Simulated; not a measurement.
Worked sum: energy of the free Bi2Pd(001) layer (cell A) over Bi2Pd (I4/mmm)

This concerns the energy of the free Bi2Pd(001) layer (cell A) over Bi2Pd (I4/mmm). Reaction: Bi2Pd (I4/mmm) → cell A. A negative value means that the right-hand side lies lower. The value is per atom of the right-hand side.

A: a layer of Bi2Pd (I4/mmm), 3 atoms, square cell of 3.37 Å (11.3 Å²), symmetry P4/mmm within 0.02 Å, 3.6 Å thick under 16 Å of vacuum, in-plane vectors held at the crystal's; planes from bottom to top: Bi | Pd | Bi; all atoms within 0.5 Å of the crystal's sites, in a cell too small to show a reconstruction; the host is a cell whose start was taken from, or built on, an entry of a structure database, and that this text hasn't matched to a measured one; spin state with PBE: run without spin.

Setting: static, neutral cells (PAW) whose structures rest at the PBE+D3(BJ) level. The program runs with its default PAW set. Other levels take these structures. The lattices are those relaxed with PBE+D3(BJ), so at other levels the solids can be strained, which adds to the spread. The runs are scalar-relativistic, without spin-orbit coupling.

Total energies of the cells in eV, at zero smearing width. They compare only within one column; the weights balance every element.

```json
[
 {"cell": "A: Bi2Pd(001) layer", "atoms": "3", "weight": "+1", "PBE+D3(BJ)": "-31767.48582", "LDA": "-31016.46568"},
 {"cell": "Bi2Pd (I4/mmm)", "atoms": "3", "weight": "−1", "PBE+D3(BJ)": "-31768.23977", "LDA": "-31016.94721"}
]
```

PBE+D3(BJ): (-31767.48582) − (-31768.23977) = 0.754 eV; dividing by 3 atoms gives 251 meV/atom.

LDA: (-31016.46568) − (-31016.94721) = 0.482 eV; dividing by 3 atoms gives 161 meV/atom.
